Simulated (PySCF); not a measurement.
Gas-phase reaction: SiH4 + SiH2Cl2 → 2 SiHCl + 4 H

Energies from PySCF, thermal terms from the rigid-rotor harmonic-oscillator model, ideal gas at 1 bar. † marks an energy on the PBE0/def2-TZVP geometry and frequencies; other levels use their own. MP2 and CCSD(T) freeze the core. 6-31G* has spherical d functions here. Open shells (unrestricted): H (multiplicity 2); the rest are closed-shell singlets. SiHCl: computed as isolated molecules; such fragments, hydroxides, amides, oligomers or adducts are transient or little studied in the gas. MP2 isn't extrapolated to the basis-set limit. CCSD(T) isn't extrapolated to the basis-set limit.

```
level              ΔH°(298 K), kJ
-----------------  --------------
BLYP/def2-TZVP†              1215
CCSD(T)/def2-SVP†      (withheld)
HF/6-31G*                    1053
M06-2X/def2-TZVP†      (withheld)
MP2/def2-SVP†          (withheld)
PBE/def2-TZVP†               1215
PBE0/def2-TZVP               1245
```

### Question
What belongs in the gaps?

### Answer

- CCSD(T)/def2-SVP†, ΔH°(298 K), kJ: 1222
- M06-2X/def2-TZVP†, ΔH°(298 K), kJ: 1248
- MP2/def2-SVP†, ΔH°(298 K), kJ: 1210
